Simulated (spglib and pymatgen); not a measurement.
Data:

```
V4GaSe8
1.0
    0.00000     5.10229     5.10229
    5.10229     0.00000     5.10229
    5.10229     5.10229     0.00000
V Ga Se
4 1 8
Direct
  0.89589   0.89589   0.89589
  0.31233   0.89589   0.89589
  0.89589   0.31233   0.89589
  0.89589   0.89589   0.31233
  0.50000   0.50000   0.50000
  0.63654   0.09038   0.63654
  0.63654   0.63654   0.09038
  0.63654   0.63654   0.63654
  0.09038   0.63654   0.63654
  0.13082   0.60754   0.13082
  0.13082   0.13082   0.60754
  0.13082   0.13082   0.13082
  0.60754   0.13082   0.13082
```

**Question.** Determine the space group and list the independent atoms.

**Answer.** Cubic, point group -43m, Pearson symbol cF52; the primitive cell holds 13 atoms. Sites, in one of the equivalent choices of origin:

Space group F-43m (No. 216); a = b = c = 10.2046 Å, α = β = γ = 90.00°

```tsv
atom	site	symmetry	x	y	z
V	16e	.3m	0.1041	0.1041	0.1041
Ga	4b	-43m	0.5000	0.5000	0.5000
Se	16e	.3m	0.3635	0.3635	0.3635
Se	16e	.3m	0.8692	0.8692	0.8692
```

The structure is the DFT-relaxed one (GGA, GGA+U or r2SCAN) of Materials Project entry mp-21504. By spglib and pymatgen, symprec 0.01 Å.
